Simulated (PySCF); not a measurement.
Gas-phase reaction: 3 i-Si4H10 = 2 c-Si3H6 + 3 Si2H6

Method: PySCF energies plus ideal-gas RRHO corrections (1 bar). † marks an energy on the PBE0/def2-TZVP geometry and frequencies; other levels use their own. 6-31G* has spherical d functions here. All species are closed-shell singlets. B3LYP is the form with VWN-RPA correlation. c-Si3H6: computed as isolated molecules; such fragments, hydroxides, amides, oligomers or adducts are transient or little studied in the gas. The harmonic model lacks anharmonicity and excited electronic states, which grow with temperature; levels with a mode under 35 cm⁻¹ are left out. Internal rotation in i-Si4H10, Si2H6 is treated as a harmonic vibration of one conformer, which makes the entropy rough.

ΔH° and ΔS° at 298 K: B3LYP/6-31G* 289 kJ, 200 J/K; HF/6-31G* 318 kJ, 195 J/K; M06-2X/def2-TZVP† 304 kJ, 210 J/K.

**Question.** With the heat capacities included, give log10 K (1 bar) at 600, 800, 1200, 1800, 2500 K from B3LYP/6-31G*, HF/6-31G*, M06-2X/def2-TZVP†.

**Answer.** 
```json
[
 {"T (K)": "600", "B3LYP/6-31G*": "-14.9", "HF/6-31G*": "-17.7", "M06-2X/def2-TZVP†": "-15.7"},
 {"T (K)": "800", "B3LYP/6-31G*": "-8.8", "HF/6-31G*": "-11.0", "M06-2X/def2-TZVP†": "-9.2"},
 {"T (K)": "1200", "B3LYP/6-31G*": "-2.9", "HF/6-31G*": "-4.5", "M06-2X/def2-TZVP†": "-3.0"},
 {"T (K)": "1800", "B3LYP/6-31G*": "0.8", "HF/6-31G*": "-0.3", "M06-2X/def2-TZVP†": "0.9"},
 {"T (K)": "2500", "B3LYP/6-31G*": "2.7", "HF/6-31G*": "1.8", "M06-2X/def2-TZVP†": "3.0"}
]
```
